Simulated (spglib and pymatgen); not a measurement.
Space group Immm (No. 71); a = 4.166 Å, b = 5.291 Å, c = 8.108 Å, α = 90.00°, β = 90.00°, γ = 90.00°

| atom | site | symmetry | x | y | z |
|---|---|---|---|---|---|
| Ho | 4j | mm2 | 0.0000 | 0.5000 | 0.2018 |
| Ga | 2a | mmm | 0.0000 | 0.0000 | 0.0000 |
| Ni | 4h | m2m | 0.0000 | 0.2328 | 0.5000 |

### Question
Expand the sites to the full conventional cell.

### Answer
10 atoms, in fractional coordinates:

```
atom       x       y       z
----  ------  ------  ------
Ho    0.0000  0.5000  0.2018
Ho    0.0000  0.5000  0.7982
Ho    0.5000  0.0000  0.2982
Ho    0.5000  0.0000  0.7018
Ga    0.0000  0.0000  0.0000
Ga    0.5000  0.5000  0.5000
Ni    0.0000  0.2328  0.5000
Ni    0.0000  0.7672  0.5000
Ni    0.5000  0.2672  0.0000
Ni    0.5000  0.7328  0.0000
```

Coordinates from mp-1207237 of the Materials Project (computed, not measured). By spglib and pymatgen, symprec 0.01 Å.
